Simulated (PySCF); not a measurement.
Gas-phase reaction: 5 SiHF2 + 2 F = Si2H5 + 3 SiF4

Method: PySCF energies plus ideal-gas RRHO corrections (1 bar). † marks an energy on the PBE0/def2-TZVP geometry and frequencies. MP2 freezes the core. Open shells (unrestricted): SiHF2 (multiplicity 2), F (multiplicity 2), Si2H5 (multiplicity 2); the rest are closed-shell singlets. Spin-orbit splitting is ignored; it lowers the true energy and changes the entropy of F. B3LYP is the form with VWN-RPA correlation. SiHF2, Si2H5: computed as isolated molecules; such fragments, hydroxides, amides, oligomers or adducts are transient or little studied in the gas. MP2 isn't extrapolated to the basis-set limit.

```
level              ΔH°(298 K), kJ
-----------------  --------------
B3LYP/def2-TZVP†            -1706
BLYP/def2-TZVP†             -1668
HF/def2-TZVP†                 [?]
M06-2X/def2-TZVP†             [?]
MP2/def2-SVP†                 [?]
MP2/def2-TZVPP†             -1841
LDA/def2-TZVP†              -1970
```

Q: Fill in the missing entries.

A: 
- HF/def2-TZVP†, ΔH°(298 K), kJ: -1408
- M06-2X/def2-TZVP†, ΔH°(298 K), kJ: -1786
- MP2/def2-SVP†, ΔH°(298 K), kJ: -1756
